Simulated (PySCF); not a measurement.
Bonds broken one at a time in the series Ge Br-H. All species are isolated molecules in the gas phase. Strings in code marks are SMILES.

All values below come from PBE-D3(BJ)/def2-TZVP // B3LYP-D3(BJ)/def2-SVP run with PySCF. 

```csv
species,highest occupied spin orbital (eV),dipole moment (D)
whole molecule (`[Br][Ge]([Br])([Br])[Br]`),–,0.00
whole molecule (`[Br][GeH]([Br])[Br]`),–,[?]
radical fragment (`[Br][GeH][Br]`),-5.92,1.43
radical fragment (`[GeH2][Br]`),-5.57,[?]
radical fragment (`[GeH3]`),-5.25,0.06
```

**Question.** Fill in the missing entries.

**Answer.** 
- whole molecule (`[Br][GeH]([Br])[Br]`), dipole moment (D): 1.10
- radical fragment (`[GeH2][Br]`), dipole moment (D): 1.55
